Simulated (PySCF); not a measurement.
H$_{4}$O$_{4}$Zr, charge -1, doublet, geometry from GFN2-xTB (such geometries of metal compounds can be far from the true shape) (the multiplicity is a formal guess) (all electrons, no relativity) (in this run its highest filled SCF level lies above zero, so its values depend strongly on the basis, on diffuse functions most of all); PBE/3-21G in PySCF.

PySCF was given this input:
```python
from pyscf import gto, scf, dft

mol = gto.Mole()
mol.atom = '''
    Zr   -0.000000    0.000000    0.000000
    O     1.838479    0.161389   -0.692700
    H     2.161557    0.979984   -0.272830
    O     0.506176    0.275696    1.885116
    H     1.248839   -0.344226    2.007248
    O    -1.091561    1.084110   -1.232511
    H    -1.298398    0.459349   -1.951997
    O    -1.253094   -1.521195    0.040095
    H    -2.111997   -1.095107    0.217580
'''
mol.basis = '3-21g'
mol.charge = -1
mol.spin = 1
mol.verbose = 4
mol.build()

mf = dft.UKS(mol)
mf.xc = 'pbe'
mf.grids.atom_grid = (75, 302)
mf.kernel()
```

Question: What does PySCF print? Leave out banner, timings and long lists.

Answer: 
```
PySCF version 2.14.0

[INPUT] verbose = 4
[INPUT] num. atoms = 9
[INPUT] num. electrons = 77
[INPUT] charge = -1
[INPUT] spin (= nelec alpha-beta = 2S) = 1
[INPUT] symmetry False subgroup None
[INPUT] Mole.unit = angstrom
[INPUT] Symbol           X                Y                Z      unit          X                Y                Z       unit  Magmom
[INPUT]  1 Zr     0.000000000000   0.000000000000   0.000000000000 AA    0.000000000000   0.000000000000   0.000000000000 Bohr   0.0
[INPUT]  2 O      1.838479000000   0.161389000000  -0.692700000000 AA    3.474221795764   0.304981009517  -1.309013286486 Bohr   0.0
[INPUT]  3 H      2.161557000000   0.979984000000  -0.272830000000 AA    4.084750732636   1.851901366456  -0.515573978565 Bohr   0.0
[INPUT]  4 O      0.506176000000   0.275696000000   1.885116000000 AA    0.956534010828   0.520989933638   3.562352953036 Bohr   0.0
[INPUT]  5 H      1.248839000000  -0.344226000000   2.007248000000 AA    2.359963683676  -0.650492864955   3.793148984081 Bohr   0.0
[INPUT]  6 O     -1.091561000000   1.084110000000  -1.232511000000 AA   -2.062751338256   2.048670988902  -2.329108235514 Bohr   0.0
[INPUT]  7 H     -1.298398000000   0.459349000000  -1.951997000000 AA   -2.453616620683   0.868043805593  -3.688739725973 Bohr   0.0
[INPUT]  8 O     -1.253094000000  -1.521195000000   0.040095000000 AA   -2.368004468336  -2.874641932058   0.075768568964 Bohr   0.0
[INPUT]  9 H     -2.111997000000  -1.095107000000   0.217580000000 AA   -3.991095905903  -2.069452307094   0.411166610183 Bohr   0.0

nuclear repulsion = 476.181049139583
number of shells = 42
number of NR pGTOs = 153
number of NR cGTOs = 80
basis = 3-21g
ecp = {}

******** <class 'pyscf.dft.uks.UKS'> ********
method = UKS
initial guess = minao
damping factor = 0
level_shift factor = 0
DIIS = <class 'pyscf.scf.diis.CDIIS'>
diis_start_cycle = 1
diis_space = 8
diis_damp = 0
SCF conv_tol = 1e-09
SCF conv_tol_grad = None
SCF max_cycles = 50
direct_scf = True
direct_scf_tol = 1e-13
number electrons alpha = 39  beta = 38
XC library pyscf.dft.libxc version 7.1.2
    S. Lehtola, C. Steigemann, M. J. T. Oliveira, and M. A. L. Marques,  SoftwareX 7, 1–5 (2018)
XC functionals = pbe
    J. P. Perdew, K. Burke, and M. Ernzerhof,  Phys. Rev. Lett. 77, 3865 (1996)
    J. P. Perdew, K. Burke, and M. Ernzerhof,  Phys. Rev. Lett. 78, 1396 (1997)
    J. P. Perdew, K. Burke, and M. Ernzerhof,  Phys. Rev. Lett. 77, 3865 (1996)
    J. P. Perdew, K. Burke, and M. Ernzerhof,  Phys. Rev. Lett. 78, 1396 (1997)
radial grids:
    Treutler-Ahlrichs [JCP 102, 346 (1995); DOI:10.1063/1.469408] (M4) radial grids

becke partition: Becke, JCP 88, 2547 (1988); DOI:10.1063/1.454033
pruning grids: <function nwchem_prune>
grids dens level: 3
symmetrized grids: False
atomic radii adjust function: <function treutler_atomic_radii_adjust>
User specified grid scheme (75, 302)
small_rho_cutoff = 0
Set gradient conv threshold to 3.16228e-05
tot grids = 129152
init E= -3820.62295751522

cycle= 1 E= -3824.78267335691  delta_E= -4.16  |g|= 1.08  |ddm|= 2.25
cycle= 2 E= -3819.57116980046  delta_E= 5.21  |g|=    3  |ddm|= 8.54
cycle= 3 E= -3825.19812577942  delta_E= -5.63  |g|= 0.36  |ddm|= 8.15
cycle= 4 E= -3825.12848495739  delta_E= 0.0696  |g|= 0.43  |ddm|= 0.948
cycle= 5 E= -3825.25796619047  delta_E= -0.129  |g|= 0.0644  |ddm|= 1.61
cycle= 6 E= -3825.26187955317  delta_E= -0.00391  |g|= 0.0134  |ddm|= 0.379
cycle= 7 E= -3825.26197988779  delta_E= -0.0001  |g|= 0.00118  |ddm|= 0.0366
cycle= 8 E= -3825.26197983005  delta_E= 5.77e-08  |g|= 0.00132  |ddm|= 0.00348
cycle= 9 E= -3825.26198064272  delta_E= -8.13e-07  |g|= 0.000174  |ddm|= 0.00201
cycle= 10 E= -3825.26198066971  delta_E= -2.7e-08  |g|= 3.14e-05  |ddm|= 0.000757
cycle= 11 E= -3825.26198066971  delta_E= 9.09e-12  |g|= 3.24e-05  |ddm|= 5.94e-05
cycle= 12 E= -3825.26198067018  delta_E= -4.75e-10  |g|= 2.94e-06  |ddm|= 4.52e-05
Extra cycle  E= -3825.26198067013  delta_E= 5.28e-11  |g|= 8.15e-06  |ddm|= 3.17e-05
converged SCF energy = -3825.26198067013  <S^2> = 0.75087702  2S+1 = 2.0008768
```
